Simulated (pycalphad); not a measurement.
Source of the numbers: pycalphad with the COST 507 light-alloy database (1999); pressure 1 atm. No gas phase is included, though pure Mg would boil below 1377 °C. The data set is of 1999 and partly superseded. Not assessed as a whole: an extrapolation from subsystems, which can miss ternary compounds. Diffusion is slow at the low end, where real alloys seldom reach equilibrium.

## Al-6.586Cu-0.2329Mg-0.9597Cr (wt.%): equilibrium cooling sequence

| T (°C) | phases above | phases below |
|---|---|---|
| 742.2 | LIQUID | AL13CR2 + LIQUID |
| 642.1 | AL13CR2 + LIQUID | AL13CR2 + FCC_A1 + LIQUID |
| 543.9 | AL13CR2 + FCC_A1 + LIQUID | AL13CR2 + ALCU_THETA + FCC_A1 + LIQUID |
| 543.4 | AL13CR2 + ALCU_THETA + FCC_A1 + LIQUID | AL13CR2 + ALCU_THETA + FCC_A1 |
| 234.5 | AL13CR2 + ALCU_THETA + FCC_A1 | AL13CR2 + ALCU_THETA + FCC_A1 + SPHASE |

Changes were sought between steps of 40 K, so a narrower field can be missed.

Database names, with the compositions (at.%) that they take in these runs: AL13CR2: Al 87 Cr 13; ALCU_THETA: Al 67 Cu 32; SPHASE: Al 50 Cu 25 Mg 25. FCC_A1 is fcc.
